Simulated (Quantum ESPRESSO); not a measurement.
Rb$_{2}$LiBiBr$_{6}$, space group Fm-3m (No. 225):

```
BiLiRb2Br6
1.0
    0.00000     5.61795     5.61795
    5.61795     0.00000     5.61795
    5.61795     5.61795     0.00000
Rb Li Bi Br
2 1 1 6
Direct
  0.75000   0.75000   0.75000
  0.25000   0.25000   0.25000
  0.50000   0.50000   0.50000
  0.00000   0.00000   0.00000
  0.74488   0.25512   0.25512
  0.25512   0.74488   0.74488
  0.25512   0.74488   0.25512
  0.74488   0.25512   0.74488
  0.25512   0.25512   0.74488
  0.74488   0.74488   0.25512
```
The cell comes from the Materials Project (a computed structure). It is Rb2LiBiBr6 in Fm-3m; whether this form has been observed was not checked. Stability against distortions was not tested.

```csv
site,Wyckoff letter,site symmetry
Rb,c,-43m
Li,b,m-3m
Bi,a,m-3m
Br,e,4mm
```

Cores are frozen. Against all-electron runs on small test molecules, this scheme's |Vzz| missed by −5 % on Br.

Question: Where does symmetry force the field gradient to vanish or to be axial, and what does PBE PAW (JTH datasets; density from pw.x of a modified build of Quantum ESPRESSO, gradients reconstructed from it by a script) give?

Answer: 
```csv
site,by symmetry,Vzz (a.u.),η_Q
Rb,vanishes (cubic site),0,–
Li,vanishes (cubic site),0,–
Bi,vanishes (cubic site),0,–
Br,"axial, η = 0 (an axis of order 3 or more)",2.428,0.00
```
